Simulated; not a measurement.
# Optical spectrum of CsZnBrCl2 (perovskite-derived) (P4/mmm) with electron-hole interaction

Wanted: the optical gap of CsZnBrCl2 (perovskite-derived) (P4/mmm), as against its quasiparticle gap.

Calculated with an electronic-structure code; G0W0 and the Bethe-Salpeter equation on PBE, plane waves, PAW.

## 1. The starting structure

Symmetry: P4/mmm, No. 123, tetragonal system. The conventional cell has a = 5.112 Å, b = 5.112 Å, c = 5.323 Å, α = 90.00°, β = 90.00°, γ = 90.00°. Nearest to Cs lie 4 Br at 3.61 Å and 8 Cl at 3.69 Å. Nearest to Zn lie 4 Cl at 2.56 Å and 2 Br at 2.66 Å. Nearest to Br lie 2 Zn at 2.66 Å and 4 Cs at 3.61 Å. Nearest to Cl lie 2 Zn at 2.56 Å and 4 Cs at 3.69 Å. It derives from CsZnBr3. Farther neighbours and most contacts between anions are not listed.

The structure was relaxed with PBE. The runs that relaxed it are not among those shown. Spin-orbit coupling is left out unless a step names it.

## 2. G0W0 for the gap opening

G0W0 replaces the xc potential by the self-energy, built once from these orbitals. Only a window of levels is corrected, while the sums run over the empty bands that the input names. This step takes PAW set soft_1 files.

This step: G0W0 on PBE, plane waves, PAW; PAW set soft_1.

The input, input.yaml:

```yaml
crystal:
  lattice:
    - [5.1117451849, 0.0, 0.0]
    - [0.0, 5.1117451849, 0.0]
    - [0.0, 0.0, 5.3230041276]
  atoms:
    - { symbol: Cs, position: [0.0, 0.0, 0.0] }
    - { symbol: Zn, position: [0.5, 0.5, 0.5] }
    - { symbol: Br, position: [0.5, 0.5, 0.0] }
    - { symbol: Cl, position: [0.5, 0.0, 0.5] }
    - { symbol: Cl, position: [0.0, 0.5, 0.5] }
kpoints:
  mp_grid: { grid: [4, 4, 4] }
hamiltonian:
  xc: pbe
  pseudopotentials: { kind: paw, paw: { folder: soft_1 } }
scf:
  occupations: { method: fixed }
gw:
  n_empty_bands: 700
  ecut_chi: 170.0
  qp_bands: [v2, c2]
  qp_kpoints: band_edges
  screening: { model: contour_deformation }
```

On the command line:

```
> dft run input.yaml --threads 2 --pin off --max-ram 92160MiB --backend cuda --events-out ev --progress --plain --runs-dir out --devices 1 --max-vram 13GiB
```

Numbers of over 12 decimals in the logs are rounded to 6 here.

Log:

```text
GPUs: using 1 of 1 available (devices: 1).
Engine: dft, x86_64-unknown-linux-gnu
Pseudopotentials: kind: paw
Pseudopotential: Cs, paw, valence charge 9, recommended cutoff 420 eV (normal), soft_1/Cs.paw
Pseudopotential: Zn, paw, valence charge 12, recommended cutoff 420 eV (normal), soft_1/Zn.paw
Pseudopotential: Br, paw, valence charge 7, recommended cutoff 420 eV (normal), soft_1/Br.paw
Pseudopotential: Cl, paw, valence charge 7, recommended cutoff 420 eV (normal), soft_1/Cl.paw
Functional definition: PBE
  parameter kappa = 0.804
  parameter beta = 0.066725
  exchange = pbe_x(kappa = kappa, mu = beta*pi^2/3)
  correlation = pbe_c(beta = beta)
device memory: the entry about to start is reckoned to put 1.1 GiB on a device that reports 57.5 GiB free (of which the cap on the GPU budget leaves the run 13.0 GiB)
GPU FFT provider: cuFFT
GPU libraries: cuBLAS 13.8.2, cuFFT 12.4.0, cuSOLVER 12.3.4
Crystal: 5 atoms, lattice volume = 139.090 Å³
Basis set: ecut = 420 eV, 2689 PW (Γ)
Bands: 26, of which v1, the nominal top of the filled ones, is band 21 counted from 1 (20 counted from 0)
Symmetry: 16 space group operations
Space group: P4/mmm (ITA 123), of the structure as read, at distance tolerance 5.2e-5 Å
k-points: 18 of 64
Non-local potential: Cs, projectors of the file, l = 0: 3, l = 1: 2, l = 2: 2, l = 3: 2
Non-local potential: Zn, projectors of the file, l = 0: 2, l = 1: 2, l = 2: 3, l = 3: 1
Non-local potential: Br, projectors of the file, l = 0: 2, l = 1: 2, l = 2: 2
Non-local potential: Cl, projectors of the file, l = 0: 2, l = 1: 2, l = 2: 1
[...]
conduction bottom: of the k-points left out ik 6 came nearest to being solved in a further pass, in band 22 (counted from 1, as in the quasiparticle table): it holds the edge there only if its correction is more favourable than any solved in that band by at least 2.626 eV; those differ by 0.239 eV
  `?` marks the rows in doubt; gw_qp.tsv's column doubts and the gw_qp event give each row's grounds
    ik  band        ε_KS         Σx   Σc(E_QP)       V_xc       Z   E_QP_lin       E_QP  E_QP is
     0    20      3.0575   -20.1649     2.4104   -16.3580  0.7398     1.7368     1.6609  root
     0    21      3.0575   -20.1649     2.4104   -16.3580  0.7398     1.7368     1.6609  root
     0    22      4.1027    -9.7040    -3.4993   -13.6748  0.7775     4.5854     4.5743  root
     0    23      9.2297    -4.2071    -3.5991    -8.1474  0.8086     9.5764     9.5709  root
     1    20      2.9229   -20.2091     2.5170   -16.2728  0.7380     1.5701     1.5035  root
     1    21      2.9229   -20.2091     2.5170   -16.2728  0.7380     1.5701     1.5035  root
     1    22      5.4833   -10.9635    -3.4372   -14.7983  0.7664     5.8890     5.8808  root
     1    23      9.7492    -4.7291    -3.6691    -8.7847  0.8035    10.1434    10.1357  root
[...]
8    20      3.0918   -24.0777     2.5906   -20.2433  0.7378     1.9631     1.8480  root ?
[...]
14    20      3.1067   -24.0228     2.5730   -20.2047  0.7384     1.9766     1.8616  root ?
[...]
15    20      2.8790   -25.0458     2.9386   -20.8766  0.7279     1.7626     1.6484  root ?
[...]
17    20      3.3649   -20.5667     2.5363   -16.6029  0.7395     2.0124     1.9373  root
    17    21      3.3649   -20.5667     2.5363   -16.6029  0.7395     2.0124     1.9373  root
    17    22      8.9233    -6.6086    -4.0812   -11.1307  0.7792     9.3749     9.3642  root
    17    23      8.9705    -6.1961    -4.0269   -10.6221  0.7832     9.3779     9.3696  root
[key lines of the parts left out:]
SCF converged after 9 iterations
Free energy (F): -13938.824522 eV
Fermi energy:    3.364884 eV
```

Run time: 56 s. Hardware: 1 × NVIDIA H100 80GB HBM3 (shared by 6 runs) with 2 threads of AMD EPYC 7R13 (Zen 3), shared host; peak memory 3.3 GiB.

This step gave:

* bands summed: 721
* RPA ε∞ on this mesh (eigenvalues): 4.325, 4.325, 4.932
* plane waves in the screening matrix: 707
* q-points in the mesh: 64
* G0W0 gap on the mesh: 2.637 eV
* k of the valence top: -0.5, -0.5, -0.5
* k of the conduction bottom: 0, 0, 0
* starting gap on the mesh: 0.7379 eV
* Z at the valence top: 0.7395
* Z at the conduction bottom: 0.7775
* least direct G0W0 gap on the computed points: 2.913 eV

The gap on the mesh goes from 0.74 eV to 2.64 eV, a correction of +1.90 eV. Between the two edge states, bare exchange in place of the xc potential would open the gap by 7.93 eV, and correlation takes back 6.04 eV.

The least gap on the mesh changes by +1.899 eV and the levels at the start's least direct gap part by 1.868 eV; the latter is taken as a rigid shift (scissors) of the empty bands in the next step.

## 3. Excitons and spectrum

Light makes an electron and a hole together. The Bethe-Salpeter equation adds their screened attraction and their exchange, in a window of bands around the gap. The screening is rebuilt for this mesh, statically, with 225 empty bands and 150 eV, which need not match the G0W0 run that gave the shift.

This step: Bethe-Salpeter equation with static RPA screening on PBE, plane waves, PAW; PAW set soft_1.

input.yaml, the sections that differ from step 2:

```yaml
gw:
  n_empty_bands: 225
  ecut_chi: 150
  qp_bands: [v1, c1]
  qp_kpoints: []
  bse:
    transition_bands: [v9, c2]
    qp_source: scissors
    spin: both
    broadening: 0.1
    e_max: 8
    de: 0.05
    n_excitons: 12
    scissors: 1.868
# crystal, kpoints, hamiltonian, scf: as in step 2
```

Log:

```text
GPUs: using 1 of 1 available (devices: 1).
[...]
GPU FFT provider: cuFFT
GPU libraries: cuBLAS 13.8.2, cuFFT 12.4.0, cuSOLVER 12.3.4
Crystal: 5 atoms, lattice volume = 139.090 Å³
Basis set: ecut = 420 eV, 2689 PW (Γ)
Bands: 26, of which v1, the nominal top of the filled ones, is band 21 counted from 1 (20 counted from 0)
[... 1 set-up line left out ...]
[...]
k-points: 18 of 64
[...]
GPU buffer pool allocated for 46656 grid points (all kernels)
[...]
SCF iter   1: F=—  HF=-13940.479818 eV  |F-HF|=—  |Δ(HF+E_count)|=         —  Δρ=5.23e-2  dr2=3.81e0  ethr=3.10e-3  ⟨swp⟩=5.1  Hψ=2226  notcnv=0  defer=35
[...]
SCF iter   9: F=-13938.824522 eV  HF=-13938.824522 eV  |F-HF|=4.98e-8  |Δ(HF+E_count)|=   1.08e-6  Δρ=4.54e-6  dr2=4.81e-8  ethr=2.38e-10  ⟨swp⟩=10.8  Hψ=2603  notcnv=0
SCF 1 converged in 9 iterations: F = -13938.824522 eV  dr2 = 4.81e-8
[...]
NSCF: frozen V_eff on 18 k-points, pencils in batches of 32, up to order 104
[...]
NSCF: frozen V_eff on 18 k-points
G₀W₀ screening: q 1/18
[... further progress lines ...]
BSE kernel: spin channel 1/2
BSE solve: spin channel 1/2
BSE kernel: spin channel 2/2
BSE solve: spin channel 2/2
SCF converged after 9 iterations
Free energy (F): -13938.824522 eV
[...]
Internal energy: -13938.824522 eV  (E = F + TS)
E sigma→0 (E₀):  -13938.824522 eV
Fermi energy:    3.364884 eV
[...]
--- Band table (eV; the first three rows and the last of 18) ---
  k-point 0: bands = [... 17 lower, 2.5746, 2.9950, 3.0575, 3.0575, 4.1027, 9.2297, 9.3174, 9.6624, ... 1 higher]
  k-point 1: bands = [... 17 lower, 2.5425, 2.5425, 2.9229, 2.9229, 5.4833, 9.7492, 9.8926, 10.3225, ... 1 higher]
  k-point 2: bands = [... 17 lower, 2.5634, 2.5634, 2.7446, 2.7446, 7.0608, 10.3357, 10.4056, 10.8513, ... 1 higher]
  k-point 17: bands = [... 17 lower, 3.1349, 3.1798, 3.3649, 3.3649, 8.9233, 8.9705, 8.9705, 10.3385, ... 1 higher]
--- G₀W₀: static screening alone, 64 q-points, 225 empty bands' worth ---
[...]
no quasiparticle row is asked (gw.qp_kpoints: []): no self-energy is formed
--- BSE, the full Hamiltonian: transition bands 13..23 (1-based), QP source scissors Δ = 1.8680 eV, η = 0.1000 eV ---
  direct gap over the transition bands E_g = 2.9132 eV
  independent-particle ε₂ (isotropic): the first peak in photon energy that reaches 0.5 of the largest value on the photon grid stands at 2.9500 eV
  singlet: D = 1188 transitions (at most N_k N_v N_c = 64·9·3), matrices of 1.45 MB by symmetry, their asymmetry as assembled 6.72e-18
    solver: dense (1188 poles)
    ε₂ (isotropic): the first peak in photon energy that reaches 0.5 of the largest value on the photon grid stands at 2.5500 eV
    lowest excitons Ω (binding E_g − Ω): Ω1 = 2.5265 eV (0.3867 eV) Ω2 = 2.5265 eV (0.3867 eV) Ω3 = 2.5906 eV (0.3226 eV)
  triplet (exchange-off; dark — its exciton energies are the physical product): D = 1188 transitions (at most N_k N_v N_c = 64·9·3), matrices of 1.45 MB by symmetry, their asymmetry as assembled 6.72e-18
    solver: dense (1188 poles)
[...]
```

The job ended after 40 s (1 × NVIDIA H100 80GB HBM3 (shared by 6 runs) with 2 threads; peak memory 1.8 GiB).

bse_excitons_triplet.tsv:

```text
# bse excitons: channel = triplet (dark — its exciton energies are the physical product), n_excitons = 12 (ranked ascending in energy_ev)
# transition_bands = [13, 23] (1-based inclusive; [v9, c2]), kernel dimension D = 1188 (at most N_k N_v N_c = 64 x 9 x 3), memory of the matrices that symmetry leaves = 1449040 bytes
# qp_source = scissors, shift_ev = 1.868000
# broadening_ev = 0.100000
# hamiltonian = full (excitation and de-excitation coupled)
# exchange_cutoff = none
# solver = dense
# direct_gap_ev = 2.913212
# matrix_asymmetry = 6.722108e-18
# rank	energy_ev	weight_ang2	binding_ev
1	2.515858	3.587186e0	0.397354
2	2.515858	3.587186e0	0.397354
3	2.574899	6.860275e0	0.338313
4	2.993084	5.354380e-1	-0.079872
5	2.993084	5.354380e-1	-0.079872
6	3.149482	0.000000e0	-0.236270
7	3.808650	1.569610e0	-0.895438
8	3.808650	1.569610e0	-0.895438
9	3.847141	4.371858e0	-0.933929
10	3.939965	0.000000e0	-1.026752
11	3.942719	0.000000e0	-1.029507
12	3.996819	0.000000e0	-1.083607
```

This step gave:

```yaml
rpa_eps_infinity_on_this_mesh_eigenvalues: 4.322, 4.322, 4.928
lowest_singlet_exciton: 2.526 eV
binding_of_the_lowest_state_below_the_direct_gap: 0.3867 eV
first_strong_exciton_over_a_fiftieth_of_the_strongest_listed: 2.526 eV
direct_gap_of_the_transition_levels: 2.913 eV
transitions_in_the_window: 1188
lowest_triplet_exciton: 2.516 eV
triplet_binding: 0.3974 eV
```

The binding is 0.88 times the screened Coulomb term of one mesh cell (0.44 eV), so it is not shown settled.

The lowest singlet stands at 2.526 eV, 0.387 eV under the least direct gap on its mesh.

Singlet. Lines of the exciton spectrum (strongest = 100):

```
position (eV)  lines merged                   label  weight, relative
        2.526             2        binding 0.387 eV               100
        2.591             1        binding 0.323 eV                91
        3.006             2  0.093 eV above the gap                14
        3.163             1  0.249 eV above the gap               0.0
        3.851             2  0.938 eV above the gap                39
        3.907             1  0.994 eV above the gap                47
        3.942             1  1.028 eV above the gap               0.0
        3.947             1  1.034 eV above the gap               0.0
        4.008             1  1.095 eV above the gap               0.0
```

Labels count from the least direct gap. A state built on deeper or higher bands can be bound though it lies near or above that gap.

The ε₂ has structure finer than the step of the table below, so its rows give means over 0.25 eV, whole bins alone (the curve runs from 0 to 8 eV). Peaks (eV: height): BSE xx=yy 2.550: 3.92, 5.100: 2.77, 6.000: 5.32, 7.550: 2.00; BSE zz 2.600: 7.37, 3.900: 3.99, 5.000: 3.62, 5.900: 7.95; no interaction, no local fields xx=yy 2.900: 3.31, 5.450: 2.34, 6.950: 3.91, 7.500: 2.30; no interaction, no local fields zz 3.000: 5.66, 5.400: 4.62, 6.550: 5.33, 6.950: 4.23.

Lorentzian half-width 0.1 eV; transition window only. Limits: finite bands, cutoff and mesh; d shell near the gap, gap tends to lie low; no spin-orbit coupling; exciton not shown settled in the k mesh. ε₂ against photon energy; means over each step:

```csv
photon energy (eV),BSE xx=yy,BSE zz,"no interaction, no local fields xx=yy","no interaction, no local fields zz"
0.25,0.00438,0.00655,0.00257,0.00384
0.50,0.00916,0.0137,0.00530,0.00791
0.75,0.0148,0.0222,0.00837,0.0125
1.00,0.0222,0.0332,0.0121,0.0181
1.25,0.0328,0.0489,0.0168,0.0252
1.50,0.0502,0.0744,0.0235,0.0351
1.75,0.0843,0.122,0.0339,0.0504
2.00,0.173,0.240,0.0522,0.0769
2.25,0.607,0.707,0.0927,0.133
2.50,2.87,4.28,0.225,0.295
2.75,1.01,2.79,1.22,1.29
3.00,0.647,0.545,2.00,4.15
3.25,0.273,0.313,0.520,0.903
3.50,0.270,0.402,0.375,0.294
3.75,1.02,1.60,0.156,0.214
4.00,0.940,2.41,0.192,0.297
4.25,1.01,1.04,0.653,1.16
4.50,1.59,1.93,0.623,1.51
4.75,1.16,1.88,1.04,1.34
5.00,1.95,3.18,1.39,1.73
5.25,1.72,1.26,1.25,2.31
5.50,1.04,1.16,2.03,2.92
5.75,2.55,3.61,0.970,0.762
6.00,4.59,6.16,0.614,0.883
6.25,2.21,2.14,1.13,1.75
6.50,1.86,2.00,2.57,4.22
6.75,1.11,1.28,3.06,3.50
7.00,1.29,1.94,3.03,3.10
7.25,1.47,2.28,1.54,2.00
7.50,1.71,1.58,2.05,2.09
7.75,1.18,2.03,1.67,2.01
```

Lorentzian half-width 0.1 eV; transition window only. The ε₁ by photon energy:

| photon energy (eV) | BSE xx=yy | BSE zz | no interaction, no local fields xx=yy | no interaction, no local fields zz |
| --- | --- | --- | --- | --- |
| 0.0 | 2.35 | 2.87 | 2.17 | 2.62 |
| 0.5 | 2.38 | 2.90 | 2.19 | 2.64 |
| 1.0 | 2.45 | 3.01 | 2.23 | 2.70 |
| 1.5 | 2.62 | 3.26 | 2.31 | 2.83 |
| 2.0 | 3.05 | 3.89 | 2.49 | 3.09 |
| 2.5 | 3.47 | 6.50 | 2.96 | 3.77 |
| 3.0 | 1.75 | 1.41 | 0.709 | 1.35 |
| 3.5 | 2.48 | 3.03 | 1.66 | 1.87 |
| 4.0 | 2.06 | 1.06 | 2.41 | 2.98 |
| 4.5 | 2.34 | 2.29 | 2.35 | 2.05 |
| 5.0 | 3.01 | 1.89 | 1.78 | 2.10 |
| 5.5 | 2.48 | 3.11 | 1.69 | 0.0149 |
| 6.0 | 1.01 | -0.935 | 2.25 | 2.68 |
| 6.5 | 0.237 | 0.645 | 3.09 | 3.93 |
| 7.0 | 0.849 | 1.43 | -0.154 | -0.544 |
| 7.5 | 0.706 | 0.230 | 0.923 | 0.875 |
| 8.0 | 0.616 | -0.00584 | 0.501 | 1.75 |

## 4. Outcome

```yaml
direct_gap_of_the_transition_levels: 2.913 eV
lowest_singlet_exciton: 2.526 eV (not shown settled in the k mesh)
binding_of_the_lowest_state_below_the_direct_gap: 0.387 eV (not shown settled in the k mesh)
first_strong_exciton_over_a_fiftieth_of_the_strongest_listed: 2.526 eV (not shown settled in the k mesh)
lowest_triplet_exciton: 2.516 eV (not shown settled in the k mesh)
bse_settings: 4×4×4 mesh, bands v9 to c2, scissors 1.868 eV, screening to 150 eV, broadening 0.1 eV
known_limits: not at the basis limit; d shell near the gap, gap tends to lie low; no spin-orbit coupling; coarse k mesh
```

**Reading.** The lowest singlet lies at 2.526 eV, 0.387 eV below the direct gap of 2.913 eV and is bright. The lowest triplet lies 11 meV below the lowest singlet; electron-hole exchange lifts the singlet. Averaged over the axes and within the window, the tallest peak of ε₂ lies at 7.0 eV without the electron-hole interaction and at 6.0 eV with it (not always the same feature), and its height goes from 4.0 to 6.0; the share of the area under ε₂ that lies below the direct gap goes from 7 % (broadening alone) to 16 %. One cell of this mesh carries a screened Coulomb term of about 0.44 eV (Madelung constant of a cube times e² over ε∞ and the supercell's size, a rough estimate for this lattice), and the binding is 0.88 times that, so much of it may be the mesh's own, and it is not shown settled. A rigid shift treats all transitions alike. In the G0W0 table the openings from the upper filled bands to the empty bands at the same k run from +1.74 to +2.05 eV (median +1.87), where the shift is +1.87 eV, so peaks stand off by such differences. Screening is static and electronic alone, with no phonons, and the spectrum holds only transitions inside the band window. The 4×4×4 mesh is coarse for this cell (its supercell is 20 Å along the shortest edge). The RPA ε∞ on it, from the PBE start, is 4.33 and 4.93; such meshes misread the long-range screening, most where the gap is narrow. A d shell, filled or nearly so, lies near the gap. One-shot GW converges very slowly in bands there, not always from below, and on a semilocal start the gap tends to come out low; starts rich in exact exchange can overshoot instead. The many-body steps are scalar-relativistic: spin-orbit coupling is not in them.

[Paths, hosts, dates, memory and timing lines, banners, echoed tables and standing remarks are left out of the program output.]

[Logs are printed without paths, hosts, clocks, repeated set-up lines and the standing remarks that a program may print on its own settings, such as how far it seeks lower states.]

[Runs of the session that timed out or met a known fault of the program may be left out.]

[Cells called generated may have been cut or substituted from an entry of the Crystallography Open Database or the Materials Project.]

[Hosts, paths, dates, database ids (printed as entryN), source tags and the programs' standing remarks are cut or masked in the printed files.]
